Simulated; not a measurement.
# Bethe-Salpeter calculation for K2ZrI5Br (vacancy-ordered double perovskite-derived) (I4mm)

Aim: the lowest excitons of K2ZrI5Br (vacancy-ordered double perovskite-derived) (I4mm), their binding, and the absorption edge.

Calculated with an electronic-structure code; G0W0 and the Bethe-Salpeter equation on PBE, plane waves, PAW.

### Step 1. Starting point

The structure is tetragonal, space group I4mm (No. 107). Conventional cell: a = 8.104 Å, b = 8.104 Å, c = 10.854 Å, α = 90.00°, β = 90.00°, γ = 90.00°. K has 10 I at 3.94 to 4.05 Å and 2 Br at 4.05 Å nearest. Zr has 1 Br at 2.60 Å and 5 I at 2.84 to 2.87 Å nearest. Br has 1 Zr at 2.60 Å and 4 K at 4.05 Å nearest. Nearest to I lie 1 Zr at 2.87 Å and 4 K at 3.94 to 3.96 Å. Nearest to I lie 1 Zr at 2.84 Å and 4 K at 4.05 Å. It derives from K2ZrI6. Farther neighbours and most contacts between anions are not listed.

The structure was relaxed with PBE-D3(BJ). The runs that relaxed it are not among those shown. Spin-orbit coupling is left out unless a step names it.

### Step 2. G0W0 for the gap opening

G0W0 replaces the xc potential by the self-energy, built once from these orbitals. Only a window of levels is corrected, while the sums run over the empty bands that the input names. This step takes PAW set soft_1 files.

This step: G0W0 on PBE, plane waves, PAW; PAW set soft_1.

File input.yaml:

```yaml
crystal:
  lattice:
    - [-4.0521759573, 4.0521759573, 5.4268768682]
    - [4.0521759573, -4.0521759573, 5.4268768682]
    - [4.0521759573, 4.0521759573, -5.4268768682]
  atoms:
    - { symbol: K, position: [0.2485525218, 0.7485525218, 0.5] }
    - { symbol: K, position: [0.7485525218, 0.2485525218, 0.5] }
    - { symbol: Zr, position: [-0.0065734402, -0.0065734402, 0.0] }
    - { symbol: Br, position: [0.7543099568, 0.7543099568, 0.0] }
    - { symbol: I, position: [0.2500072468, 0.7500701005, 0.0] }
    - { symbol: I, position: [0.7500701005, 0.2500072468, 0.0] }
    - { symbol: I, position: [0.2550037453, 0.2550037453, 0.0] }
    - { symbol: I, position: [0.2500072468, 0.2500072468, 0.4999371463] }
    - { symbol: I, position: [0.7500701005, 0.7500701005, 0.5000628537] }
kpoints:
  mp_grid: { grid: [4, 4, 4] }
hamiltonian:
  xc: pbe
  pseudopotentials: { kind: paw, paw: { folder: soft_1 } }
scf:
  occupations: { method: fixed }
gw:
  n_empty_bands: 1794
  ecut_chi: 170.0
  qp_bands: [v3, c3]
  qp_kpoints: band_edges
  screening: { model: contour_deformation }
```

Started as:

```sh
$ dft run input.yaml --threads 2 --pin off --max-ram 92160MiB --backend cuda --events-out ev --progress --plain --runs-dir out --devices 1 --max-vram 13GiB
```

Numbers of over 12 decimals in the logs are rounded to 6 here.

Log:

```text
GPUs: using 1 of 1 available (devices: 1).
Engine: dft, x86_64-unknown-linux-gnu
Pseudopotentials: kind: paw
Pseudopotential: K, paw, valence charge 9, recommended cutoff 420 eV (normal), soft_1/K.paw
Pseudopotential: Zr, paw, valence charge 12, recommended cutoff 420 eV (normal), soft_1/Zr.paw
Pseudopotential: Br, paw, valence charge 7, recommended cutoff 420 eV (normal), soft_1/Br.paw
Pseudopotential: I, paw, valence charge 17, recommended cutoff 420 eV (normal), soft_1/I.paw
Functional definition: PBE
  parameter kappa = 0.804
  parameter beta = 0.066725
  exchange = pbe_x(kappa = kappa, mu = beta*pi^2/3)
  correlation = pbe_c(beta = beta)
device memory: the entry about to start is reckoned to put 3.5 GiB on a device that reports 39.6 GiB free (of which the cap on the GPU budget leaves the run 13.0 GiB)
GPU FFT provider: cuFFT
GPU libraries: cuBLAS 13.8.2, cuFFT 12.4.0, cuSOLVER 12.3.4
Crystal: 9 atoms, lattice volume = 356.440 Å³
Basis set: ecut = 420 eV, 6983 PW (Γ)
Bands: 74, of which v1, the nominal top of the filled ones, is band 61 counted from 1 (60 counted from 0)
Symmetry: 8 space group operations
Space group: I4mm (ITA 107), of the structure as read, at distance tolerance 7.1e-5 Å
k-points: 13 of 64 (time reversal used)
Non-local potential: K, projectors of the file, l = 0: 3, l = 1: 2, l = 2: 2
Non-local potential: Zr, projectors of the file, l = 0: 3, l = 1: 2, l = 2: 2, l = 3: 1
Non-local potential: Br, projectors of the file, l = 0: 2, l = 1: 2, l = 2: 2
Non-local potential: I, projectors of the file, l = 0: 2, l = 1: 2, l = 2: 2, l = 3: 1
[...]
k-point 1: bands = [... 57 lower, 3.9605, 3.9772, 4.0482, 4.5648, 6.2311, 6.4333, 6.5712, 8.1973, ... 9 higher]
  k-point 2: bands = [... 57 lower, 3.3288, 3.7384, 3.9303, 4.5503, 6.2329, 6.7186, 6.8626, 7.7174, ... 9 higher]
  k-point 12: bands = [... 57 lower, 3.2492, 3.9481, 3.9481, 4.4035, 6.0999, 6.8624, 6.8624, 7.8082, ... 9 higher]
--- G₀W₀: contour deformation, 7 samples at zero and on the imaginary axis and 2 off it, 64 q-points, 1794 empty bands' worth ---
  eigenvalues of the whole cell's RPA ε∞ on this k-mesh (on a slab, of 1 + 4πα/V) = 4.3012, 4.4660, 4.4660; static W/v taken at q = 0 is 0.226742
  gw.qp_kpoints: band_edges: 13 of 13 stored k-points solved, in 1 pass; an edge of the gap read off the rows below is read off those points alone
    ik  band        ε_KS         Σx   Σc(E_QP)       V_xc       Z   E_QP_lin       E_QP  E_QP is
     0    59      4.4436   -17.6451     1.5951   -14.9531  0.7512     3.3019     3.3467  root
     0    60      4.5851   -17.6961     1.5566   -15.0676  0.7512     3.4707     3.5132  root
     0    61      4.5851   -17.6961     1.5566   -15.0676  0.7512     3.4707     3.5132  root
     0    62      6.0994    -9.4725    -4.8599   -14.8490  0.7321     6.6242     6.6160  root
     0    63      6.2324    -9.7401    -4.8601   -15.1374  0.7316     6.7786     6.7695  root
     0    64      6.2324    -9.7401    -4.8601   -15.1374  0.7316     6.7786     6.7695  root
     1    59      3.9772   -17.1837     1.7514   -14.3337  0.7429     2.8243     2.8787  root
     1    60      4.0482   -17.4178     1.7296   -14.6085  0.7435     2.9156     2.9684  root
[...]
12    61      4.4035   -17.5473     1.6070   -14.8451  0.7506     3.2629     3.3083  root
    12    62      6.0999    -9.4393    -4.9461   -14.9137  0.7308     6.6370     6.6282  root
    12    63      6.8624   -10.8509    -5.2141   -16.6033  0.7076     7.4131     7.4007  root
    12    64      6.8624   -10.8509    -5.2141   -16.6033  0.7076     7.4131     7.4007  root
[key lines of the parts left out:]
SCF converged after 11 iterations
Free energy (F): -47618.815280 eV
Fermi energy:    4.585126 eV
```

Wall time 6.4 min (1 × NVIDIA H100 80GB HBM3 (shared by 6 runs) with 2 threads of AMD EPYC 7R13 (Zen 3), shared host); peak memory 11 GiB; 9.9 min of CPU time.

Numbers from this step:

```
bands summed                                 : 1855
RPA ε∞ on this mesh (eigenvalues)            : 4.301, 4.466, 4.466
plane waves in the screening matrix          : 1827
q-points in the mesh                         : 64
G0W0 gap on the mesh                         : 3.103 eV
k of the valence top                         : 0, 0, 0
k of the conduction bottom                   : 0, 0, 0
starting gap on the mesh                     : 1.513 eV
Z at the valence top                         : 0.7512
Z at the conduction bottom                   : 0.7321
least direct G0W0 gap on the computed points : 3.103 eV
```

The gap on the mesh goes from 1.51 eV to 3.10 eV, a correction of +1.59 eV. Between the two edge states, bare exchange in place of the xc potential would open the gap by 8.01 eV, and correlation takes back 6.42 eV.

The least gap on the mesh changes by +1.590 eV and the levels at the start's least direct gap part by 1.588 eV; the latter is taken as a rigid shift (scissors) of the empty bands in the next step.

### Step 3. The Bethe-Salpeter equation

Optical absorption needs the electron-hole interaction, solved here in a basis of vertical transitions on the mesh. The screening is rebuilt for this mesh, statically, with 579 empty bands and 150 eV, which need not match the G0W0 run that gave the shift.

This step: Bethe-Salpeter equation with static RPA screening on PBE, plane waves, PAW; PAW set soft_1.

Changes to input.yaml since step 2:

```diff
@@ -23,6 +23,14 @@
 gw:
-  n_empty_bands: 1794
-  ecut_chi: 170.0
-  qp_bands: [v3, c3]
-  qp_kpoints: band_edges
-  screening: { model: contour_deformation }
+  n_empty_bands: 579
+  ecut_chi: 150
+  qp_bands: [v1, c1]
+  qp_kpoints: []
+  bse:
+    transition_bands: [v18, c7]
+    qp_source: scissors
+    spin: both
+    broadening: 0.1
+    e_max: 8
+    de: 0.05
+    n_excitons: 12
+    scissors: 1.588
```

Log:

```text
GPUs: using 1 of 1 available (devices: 1).
[...]
GPU FFT provider: cuFFT
GPU libraries: cuBLAS 13.8.2, cuFFT 12.4.0, cuSOLVER 12.3.4
Crystal: 9 atoms, lattice volume = 356.440 Å³
Basis set: ecut = 420 eV, 6983 PW (Γ)
Bands: 74, of which v1, the nominal top of the filled ones, is band 61 counted from 1 (60 counted from 0)
[... 1 set-up line left out ...]
[...]
k-points: 13 of 64 (time reversal used)
[...]
GPU buffer pool allocated for 157464 grid points (all kernels)
[...]
SCF iter   1: F=—  HF=-47625.734780 eV  |F-HF|=—  |Δ(HF+E_count)|=         —  Δρ=6.38e-2  dr2=5.71e1  ethr=3.10e-3  ⟨swp⟩=5.0  Hψ=3008  notcnv=0  defer=133
[...]
SCF iter  11: F=-47618.815280 eV  HF=-47618.815280 eV  |F-HF|=1.42e-8  |Δ(HF+E_count)|=   1.47e-8  Δρ=2.86e-6  dr2=5.68e-8  ethr=8.20e-11  ⟨swp⟩=17.9  Hψ=6482  notcnv=0
SCF 1 converged in 11 iterations: F = -47618.815280 eV  dr2 = 5.68e-8
[...]
NSCF: frozen V_eff on 13 k-points
[...]
G₀W₀ screening: q 1/13
[... further progress lines ...]
BSE kernel: spin channel 1/2
BSE solve: spin channel 1/2
BSE kernel: spin channel 2/2
BSE solve: spin channel 2/2
[...]
SCF converged after 11 iterations
Free energy (F): -47618.815280 eV
[...]
Internal energy: -47618.815280 eV  (E = F + TS)
E sigma→0 (E₀):  -47618.815280 eV
Fermi energy:    4.585126 eV
[...]
--- Band table (eV; the first three rows and the last of 13) ---
  k-point 0: bands = [... 57 lower, 4.1349, 4.4436, 4.5851, 4.5851, 6.0994, 6.2324, 6.2324, 7.8823, ... 9 higher]
  k-point 1: bands = [... 57 lower, 3.9605, 3.9772, 4.0482, 4.5648, 6.2311, 6.4333, 6.5712, 8.1973, ... 9 higher]
  k-point 2: bands = [... 57 lower, 3.3288, 3.7384, 3.9303, 4.5503, 6.2329, 6.7186, 6.8626, 7.7174, ... 9 higher]
  k-point 12: bands = [... 57 lower, 3.2492, 3.9481, 3.9481, 4.4035, 6.0999, 6.8624, 6.8624, 7.8082, ... 9 higher]
--- G₀W₀: static screening alone, 64 q-points, 579 empty bands' worth ---
[...]
bands read: the sum over 640 bands ends inside a degenerate multiplet in 2 slots, whose members it reads at an even weight; the widest, k=0: bands 640 to 641 (counted from 1) at 1/2 each
  no quasiparticle row is asked (gw.qp_kpoints: []): no self-energy is formed
--- BSE, the full Hamiltonian: transition bands 44..68 (1-based), QP source scissors Δ = 1.5880 eV, η = 0.1000 eV ---
  direct gap over the transition bands E_g = 3.1023 eV
  independent-particle ε₂ (isotropic): the first peak in photon energy that reaches 0.5 of the largest value on the photon grid stands at 3.6500 eV
  singlet: D = 8064 transitions (at most N_k N_v N_c = 64·18·7), matrices of 130.12 MB by symmetry, their asymmetry as assembled 6.73e-13
    solver: dense (8064 poles)
    ε₂ (isotropic): the first peak in photon energy that reaches 0.5 of the largest value on the photon grid stands at 3.0000 eV
    lowest excitons Ω (binding E_g − Ω): Ω1 = 2.5650 eV (0.5372 eV) Ω2 = 2.5866 eV (0.5157 eV) Ω3 = 2.5866 eV (0.5157 eV)
  triplet (exchange-off; dark — its exciton energies are the physical product): D = 8064 transitions (at most N_k N_v N_c = 64·18·7), matrices of 130.12 MB by symmetry, their asymmetry as assembled 6.73e-13
    solver: dense (8064 poles)
[...]
```

Wall time 76 s (1 × NVIDIA H100 80GB HBM3 (shared by 6 runs) with 2 threads); peak memory 5.9 GiB.

This step gave:

- RPA ε∞ on this mesh (eigenvalues): 4.301, 4.466, 4.466
- lowest singlet exciton: 2.565 eV
- binding of the lowest state below the direct gap: 0.5372 eV
- first strong exciton (over a fiftieth of the strongest listed): 2.587 eV
- direct gap of the transition levels: 3.102 eV
- transitions in the window: 8064
- lowest triplet exciton: 2.465 eV
- triplet binding: 0.6368 eV

The binding is 1.6 times the screened Coulomb term of one mesh cell (0.33 eV), so it is not shown settled.

The lowest singlet stands at 2.565 eV, 0.537 eV under the least direct gap on its mesh.

Singlet. Exciton lines, with heights relative to the strongest:

```tsv
position (eV)	lines merged	label	weight, relative
2.565	1	binding 0.537 eV	0.0
2.587	2	binding 0.516 eV	10
2.691	1	binding 0.411 eV	0.0
2.697	1	binding 0.406 eV	100
2.707	1	binding 0.396 eV	0.0
2.730	1	binding 0.372 eV	0.0
2.857	2	binding 0.246 eV	1.0
2.893	2	binding 0.210 eV	13
2.908	1	binding 0.194 eV	6.6
```

Labels count from the least direct gap. A state built on deeper or higher bands can be bound though it lies near or above that gap.

The ε₂ has structure finer than the step of the table below, so its rows give means over 0.25 eV, whole bins alone (the curve runs from 0 to 8 eV). Peaks (eV: height): BSE xx=yy 3.000: 8.76, 5.400: 3.90, 6.650: 3.39; BSE zz 2.700: 4.92, 3.600: 4.25, 5.600: 3.10, 7.750: 3.20; no interaction, no local fields xx=yy 3.800: 7.71, 6.150: 3.80; no interaction, no local fields zz 3.600: 5.25, 4.450: 3.40, 6.500: 3.19.

Lorentzian half-width 0.1 eV; transition window only. Limits: finite bands, cutoff and mesh; no spin-orbit coupling; exciton not shown settled in the k mesh. ε₂ against photon energy; means over each step:

```tsv
photon energy (eV)	BSE xx=yy	BSE zz	no interaction, no local fields xx=yy	no interaction, no local fields zz
0.25	0.00635	0.00592	0.00431	0.00419
0.50	0.0131	0.0123	0.00882	0.00857
0.75	0.0209	0.0197	0.0137	0.0134
1.00	0.0305	0.0289	0.0193	0.0188
1.25	0.0430	0.0413	0.0259	0.0254
1.50	0.0608	0.0597	0.0340	0.0335
1.75	0.0885	0.0906	0.0446	0.0443
2.00	0.138	0.153	0.0590	0.0595
2.25	0.246	0.327	0.0800	0.0826
2.50	0.621	1.41	0.113	0.122
2.75	2.04	3.38	0.174	0.206
3.00	6.65	1.95	0.311	0.505
3.25	3.82	2.69	0.744	1.66
3.50	2.51	3.23	3.10	3.24
3.75	1.39	2.38	6.69	4.21
4.00	0.683	1.26	4.49	4.08
4.25	0.561	0.711	3.07	2.96
4.50	0.718	0.650	3.25	3.15
4.75	1.05	0.901	2.39	2.84
5.00	2.13	1.59	1.45	2.36
5.25	3.27	1.67	1.08	1.42
5.50	3.67	2.80	1.35	1.38
5.75	2.75	2.52	2.38	1.72
6.00	2.26	2.00	3.51	2.38
6.25	2.57	2.15	3.39	2.15
6.50	2.77	2.20	2.75	2.83
6.75	2.89	2.59	2.68	2.36
7.00	1.85	2.34	2.42	1.95
7.25	1.45	1.98	2.87	2.05
7.50	1.47	1.90	2.14	1.98
7.75	1.67	2.68	1.89	1.94
```

### Step 4. What came out

```yaml
direct_gap_of_the_transition_levels: 3.102 eV
lowest_singlet_exciton: 2.565 eV (not shown settled in the k mesh)
binding_of_the_lowest_state_below_the_direct_gap: 0.537 eV (not shown settled in the k mesh)
first_strong_exciton_over_a_fiftieth_of_the_strongest_listed: 2.587 eV (not shown settled in the k mesh)
lowest_triplet_exciton: 2.465 eV (not shown settled in the k mesh)
bse_settings: 4×4×4 mesh, bands v18 to c7, scissors 1.588 eV, screening to 150 eV, broadening 0.1 eV
known_limits: not at the basis limit; no spin-orbit coupling
```

What this shows: The lowest singlet lies at 2.565 eV, 0.537 eV below the direct gap of 3.102 eV; it is dark (under 2 % of the strongest listed), and the first strong state is at 2.587 eV. The lowest triplet lies 100 meV below the lowest singlet, which need not be its partner. Averaged over the axes and within the window, the tallest peak of ε₂ lies at 3.8 eV without the electron-hole interaction and at 3.0 eV with it (not always the same feature), and its height goes from 6.5 to 6.4; the share of the area under ε₂ that lies below the direct gap goes from 2 % (broadening alone) to 19 %. One cell of this mesh carries a screened Coulomb term of about 0.33 eV (Madelung constant of a cube times e² over ε∞ and the supercell's size, a rough estimate for this lattice), and the binding is 1.6 times that, so this mesh alone does not show it settled. Screening is static and electronic alone, with no phonons, and the spectrum holds only transitions inside the band window. The many-body steps are scalar-relativistic: spin-orbit coupling is not in them.

[Paths, hosts, dates, memory and timing lines, banners, echoed tables and standing remarks are left out of the program output.]

[Logs are printed without paths, hosts, clocks, repeated set-up lines and the standing remarks that a program may print on its own settings, such as how far it seeks lower states.]

[Runs of the session that timed out or met a known fault of the program may be left out.]

[Cells called generated may have been cut or substituted from an entry of the Crystallography Open Database or the Materials Project.]

[Hosts, paths, dates, database ids (printed as entryN), source tags and the programs' standing remarks are cut or masked in the printed files.]
